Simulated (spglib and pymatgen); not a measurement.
Simulated powder pattern, Fe Kα, λ = 1.93735 Å (kinematic, ideal powder, no thermal factors, no anomalous dispersion; the 14 strongest lines at most, above 1 %, up to 2θ = 90°):

```
2θ (°)  I/Imax (%)
------  ----------
21.99          3.4
28.58          3.8
37.57          3.6
42.89           45
43.95          100
44.84          8.1
54.18           51
59.89           12
63.78           18
71.46           21
72.88          7.8
80.19           17
82.06           14
88.45           16
```

**Question.** Which structure gives this pattern?
A. Gd(GePd)2, I4/mmm (No. 139), a = b = 4.2542 Å, c = 10.1597 Å, α = β = γ = 90.00°
B. GdAlPd, P-62m (No. 189), a = b = 7.0885 Å, c = 4.1758 Å, α = β = 90.00°, γ = 120.00°
C. Nd(GePd)2, I4/mmm (No. 139), a = b = 4.3232 Å, c = 10.1187 Å, α = β = γ = 90.00°
D. GdInPd, P-62m (No. 189), a = b = 7.7052 Å, c = 3.8954 Å, α = β = 90.00°, γ = 120.00°

**Answer.** A, Gd(GePd)2, I4/mmm (No. 139), a = b = 4.2542 Å, c = 10.1597 Å, α = β = γ = 90.00°

Other candidates: GdInPd, DFT-relaxed, Materials Project mp-20224; GdAlPd, DFT-relaxed, Materials Project mp-20058; Nd(GePd)2, DFT-relaxed, Materials Project mp-4725.

Coordinates from mp-22181 of the Materials Project (computed, not measured). By spglib and pymatgen, symprec 0.01 Å.
